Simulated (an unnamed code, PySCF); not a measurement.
Gas-phase reaction in SMILES: Cl/C=C\Cl + 4 [H][H] (H2) → 2 C (CH4) + 2 Cl (HCl)
Each molecule is optimised on its own at B3LYP-D3(BJ)/def2-TZVP (unnamed code).

Property: energy of full hydrogenation (0 K, with B3LYP-D3(BJ) harmonic zero-point energies from PySCF), in kJ/mol. Correlated levels leave the core frozen unless marked. No spin-orbit coupling. No relativistic terms. Basis-set limits of correlation are two-point, X^-3; Hartree-Fock from the larger set.

| level | program | energy of full hydrogenation (kJ/mol) |
|---|---|---|
| PBE/def2-TZVPD | unnamed code | -311.0 |
| PBE0/STO-3G | unnamed code | -331.1 |
| B2PLYP-D3(BJ)/def2-TZVPD | unnamed code + dftd3 | [?] |
| CCSD(T)/CBS(cc-pV(T+d)Z,cc-pV(Q+d)Z) | unnamed code | -327.8 |

Question: What belongs in the gaps?

Answer: 
- B2PLYP-D3(BJ)/def2-TZVPD, energy of full hydrogenation (kJ/mol): -315.2
